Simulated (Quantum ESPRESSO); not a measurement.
LiCaH₃, space group R-3c (No. 167):

```yaml
crystal:
  lattice:
    - [2.63162, 1.51937, 4.05959]
    - [-2.63162, 1.51937, 4.05959]
    - [0.00000, -3.03873, 4.05959]
  atoms:
    - { symbol: Li, position: [0.00000, 0.00000, 0.00000] }
    - { symbol: Li, position: [0.50000, 0.50000, 0.50000] }
    - { symbol: Ca, position: [0.25000, 0.25000, 0.25000] }
    - { symbol: Ca, position: [0.75000, 0.75000, 0.75000] }
    - { symbol: H, position: [0.68937, 0.81063, 0.25000] }
    - { symbol: H, position: [0.31063, 0.18937, 0.75000] }
    - { symbol: H, position: [0.25000, 0.68937, 0.81063] }
    - { symbol: H, position: [0.75000, 0.31063, 0.18937] }
    - { symbol: H, position: [0.81063, 0.25000, 0.68937] }
    - { symbol: H, position: [0.18937, 0.75000, 0.31063] }
```
The cell was made here from a computed Materials Project entry: strained by -2 % along the unique axis and by +1 % across it, atoms relaxed (PBE without dispersion, pw.x of a modified build of Quantum ESPRESSO, symmetry kept). The parent is LiCaH3 in R-3c; whether this form has been observed was not checked. Stability against distortions was not tested.

| site | Wyckoff letter | site symmetry |
|---|---|---|
| Li | b | -3 |
| Ca | a | 32 |
| H | e | 2 |

Cores are frozen. Ca had no test against all-electron runs.

**Question.** Where does symmetry force the field gradient to vanish or to be axial, and what does a PBE PAW density (pw.x of Quantum ESPRESSO, JTH datasets) with the all-electron reconstruction of Petrilli and co-workers give?

**Answer.** 
```csv
site,by symmetry,Vzz (a.u.),η_Q
Li,"axial, η = 0 (an axis of order 3 or more)",under 0.02,–
Ca,"axial, η = 0 (an axis of order 3 or more)",0.068,0.00
H,η is free,under 0.02,–
```
